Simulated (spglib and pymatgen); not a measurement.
## FeCu₂SiSe₄ in I-42m

Space group I-42m (No. 121); a = 5.587 Å, b = 5.587 Å, c = 11.039 Å, α = 90.00°, β = 90.00°, γ = 90.00°

```csv
atom,site,symmetry,x,y,z
Fe,2a,-42m,0.0000,0.0000,0.0000
Si,2b,-42m,0.0000,0.0000,0.5000
Cu,4d,-4..,0.0000,0.5000,0.2500
Se,8i,..m,0.2426,0.2426,0.3763
```

**Question.** Decompose the zone-centre vibrations into irreducible representations and say which are IR or Raman active.

**Answer.** Point group -42m, 8 atoms in the primitive cell, 24 modes. Γ = 2A1 + A2 + 2B1 + 5B2 + 7E. Acoustic: B2 + E. IR active: 4B2 + 6E. Raman active: 2A1 + 2B1 + 4B2 + 6E. Silent: A2. (Labels as in phonopy's character tables, standard setting.)

Coordinates from mp-1025510 of the Materials Project (computed, not measured). Analysis: spglib and pymatgen, 0.01 Å.
